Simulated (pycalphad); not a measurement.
# Effect of Ti content in W-Ti

Computed with pycalphad from the COST 507 light-alloy database (1999), at 1 atm. No gas phase is included, though pure Ti would boil below 3367 °C. The database dates from 1999; later assessments differ in places, in temperatures and in the compounds included. Amounts are mole fractions of atoms. Kinetics are ignored, which matters at the lower temperatures.

| alloy | liquidus (°C) | first solid | solidus (°C) | phases at 377 °C |
|---|---|---|---|---|
| W-3.62Ti (at.%) | 3367 | BCC_A2 | 3220 | BCC_A2 1.00 |
| W-7.25Ti (at.%) | [?] | BCC_A2 | [?] | BCC_A2 1.00 |
| W-10.87Ti (at.%) | 3269 | BCC_A2 | 2826 | BCC_A2 1.00 |
| W-14.5Ti (at.%) | 3225 | BCC_A2 | 2646 | BCC_A2 1.00 |
| W-58Ti (at.%) | 2782 | BCC_A2 | 2012 | BCC_A2 0.51, HCP_A3 0.49 |

### Question
Some entries are withheld; supply them.

### Answer

- W-7.25Ti (at.%), liquidus (°C): 3316
- W-7.25Ti (at.%), solidus (°C): 3023

BCC_A2 is bcc; HCP_A3 is hcp.
